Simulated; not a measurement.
DFT, PBE, plane waves, the program's default PAW files: Y2ZnS4, atoms displaced (from the phase in space group 227, mp-1001015) (S8Zn2Y4), 14 atoms. Basis and mesh were picked for this test and aren't claimed converged.

* **cell**: 7.80, 7.80, 7.80 Å; 60, 60, 60°
* **distance to the nearest atom**: 2.37 to 2.70 Å
* **task**: md
* **k mesh**: 2×2×2
* **hamiltonian.xc**: pbe
* **kind of files**: paw
* **scf.occupations.method**: fermi_dirac
* **scf.occupations.width**: 0.05 eV
* **output.forces**: true
* **md.timestep**: 1 fs
* **md.n_steps**: 12
* **md.ensemble**: nve
* **md.temperature**: 600 K
* **md.initial_velocities**: maxwell_boltzmann
* **md.seed**: 7
* **binding of workers (--pin)**: off
* **k-point pools (--kpoint-pools)**: 1
* **memory maximum (--max-ram)**: 8GiB
* **accuracy**: medium (default)
* **basis.precision**: auto (default)
* **basis.xc_grid**: 2 (default)
* **scf.mixing.preconditioner**: auto (default)
* **scf.convergence.dr2_threshold**: 1.4e-08 (default)
* **scf.lower_state_search**: light (default)
* **k-points after symmetry**: 8
* **bands at the start**: 72
* **electrons**: 116
* **plane waves at Γ**: 6567
* **cutoff (eV)**: 420
* **FFT grid**: 54×54×54
* **symmetry operations**: 1

One run each.

All on 4 threads. Base settings, kept where nothing else is said: scf.eigensolver.kind = auto (default), scf.mixing.algorithm = auto (default) (md.density_extrapolation not set). The settings tried:
- the base settings
- scf.mixing.algorithm = anderson
- scf.mixing.algorithm = broyden
- md.density_extrapolation = none
- md.density_extrapolation = second_order
- md.density_extrapolation = transplant
- scf.eigensolver.kind = davidson

Question: Name the extremes by SCF iterations (all cycles of the run, searches included): fewest, most, and any that don't converge.

Answer: Fewest SCF iterations (all cycles of the run, searches included): md.density_extrapolation = second_order (46). Most among those that reach the base run's result: md.density_extrapolation = none (127). All converged.

```json
[
 {"setting": "md.density_extrapolation = second_order", "SCF iterations (all cycles of the run, searches included)": "46", "applications of H to a band": "75661", "end": "converged"},
 {"setting": "the base settings", "SCF iterations (all cycles of the run, searches included)": "62", "applications of H to a band": "81285", "end": "converged"},
 {"setting": "scf.mixing.algorithm = broyden", "SCF iterations (all cycles of the run, searches included)": "63", "applications of H to a band": "82236", "end": "converged"},
 {"setting": "scf.mixing.algorithm = anderson", "SCF iterations (all cycles of the run, searches included)": "63", "applications of H to a band": "82560", "end": "converged"},
 {"setting": "scf.eigensolver.kind = davidson", "SCF iterations (all cycles of the run, searches included)": "67", "applications of H to a band": "127977", "end": "converged"},
 {"setting": "md.density_extrapolation = transplant", "SCF iterations (all cycles of the run, searches included)": "79", "applications of H to a band": "101126", "end": "converged"},
 {"setting": "md.density_extrapolation = none", "SCF iterations (all cycles of the run, searches included)": "127", "applications of H to a band": "152672", "end": "converged"}
]
```

An iteration's cost differs between solvers, so these counts don't give the time.

Keys are those of the program.
